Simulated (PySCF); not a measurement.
Gas-phase reaction: SnH2Cl2 + SnCl2 + Cl2 ⇌ 2 SnHCl3

Method: PySCF energies (xtb for GFN2) plus ideal-gas RRHO corrections (1 bar). † marks an energy on the PBE0/def2-TZVP geometry and frequencies; other levels use their own. MP2 and CCSD(T) freeze the core. All species are closed-shell singlets. Sn: scalar-relativistic def2 core potential, no spin-orbit coupling. SnH2Cl2, SnHCl3: computed as isolated molecules; such fragments, hydroxides, amides, oligomers or adducts are transient or little studied in the gas. MP2 isn't extrapolated to the basis-set limit; its ΔH°(298 K) is -347.4 kJ in def2-SVP and -311.0 kJ in def2-TZVPP. CCSD(T) isn't extrapolated to the basis-set limit; its ΔH°(298 K) is -317.7 kJ in def2-SVP and -299.8 kJ in def2-TZVPP. The harmonic model lacks anharmonicity and excited electronic states, which grow with temperature; levels with a mode under 35 cm⁻¹ are left out. Soft modes under 120 cm⁻¹ make the harmonic entropy rough for SnH2Cl2, SnCl2, SnHCl3.

ΔH° and ΔS° at 298 K: CCSD(T)/def2-TZVPP† -300 kJ, -152 J/K; GFN2-xTB -71 kJ, -139 J/K; HF/def2-TZVP† -312 kJ, -152 J/K; MP2/def2-SVP† -347 kJ, -152 J/K.

Task: With the heat capacities included, give log10 K (1 bar) at 500, 600, 800, 1400, 1600 K from CCSD(T)/def2-TZVPP†, GFN2-xTB, HF/def2-TZVP†, MP2/def2-SVP†.

Result: 
| T (K) | CCSD(T)/def2-TZVPP† | GFN2-xTB | HF/def2-TZVP† | MP2/def2-SVP† |
|---|---|---|---|---|
| 500 | 23.4 | 0.3 | 24.8 | 28.4 |
| 600 | 18.3 | -0.9 | 19.4 | 22.4 |
| 800 | 11.9 | -2.3 | 12.7 | 15.0 |
| 1400 | 3.7 | -4.0 | 4.2 | 5.5 |
| 1600 | 2.4 | -4.3 | 2.8 | 3.9 |
